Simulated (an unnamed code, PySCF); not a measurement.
The pair A = PH3 (SMILES P) (first 4 atoms), B = C2H3F (SMILES C=CF); geometry from B3LYP-D3(BJ)/def2-TZVP.
(charge 0, multiplicity 1):
```tsv
atom	x (Å)	y (Å)	z (Å)
P	0.0103	-0.0036	0.4570
H	0.6636	1.2517	0.5194
H	-0.1178	0.0238	-0.9560
H	-1.2744	0.5491	0.6819
C	0.4005	-0.5878	4.3288
C	-0.0104	0.6533	4.4865
F	-0.2865	1.4572	3.4363
H	0.5355	-1.0209	3.3473
H	0.6076	-1.1883	5.2023
H	-0.1712	1.1612	5.4282
```

Frozen-core correlation. CBS(a, b) extrapolates the correlation energy as X⁻³ and adds the Hartree–Fock energy of set b. MP2 and its Hartree–Fock in aug-cc-pV(T+d)Z are density fitted.

Programs: unnamed code; PySCF for the dispersion terms. Values without a source in brackets are computed.

The monomers are drawn apart, rigid, along the line of their centres of mass. Counterpoise-corrected interaction energies (kcal/mol):

| level | R = 4.973 Å | R = 6.306 Å |
|---|---|---|
| PBE/def2-TZVPPD | -0.3557 | -0.0954 |
| PBE-D3(BJ)/def2-TZVPPD | -0.6068 | -0.1594 |
| wB97M-V/def2-TZVPPD | -0.5134 | -0.1532 |
| MP2/CBS(aug-cc-pV(D+d)Z, aug-cc-pV(T+d)Z) + ΔCCSD(T)/aug-cc-pV(D+d)Z | -0.5314 | -0.1571 |

Question: R is the distance of the centres of mass. Find the local exponent m of E ∝ R⁻ᵐ between the two points.

Answer: 
m = ln(E₁/E₂)/ln(R₂/R₁): PBE/def2-TZVPPD 5.5; PBE-D3(BJ)/def2-TZVPPD 5.6; wB97M-V/def2-TZVPPD 5.1; MP2/CBS(aug-cc-pV(D+d)Z, aug-cc-pV(T+d)Z) + ΔCCSD(T)/aug-cc-pV(D+d)Z 5.1. For scale, two fixed dipoles give m = 3, dipole and quadrupole 4, quadrupoles 5, and dispersion or dipole-induced dipole 6 at long range; at these distances several terms mix, and what is left of overlap and damping shifts m, so it need not match one of them.
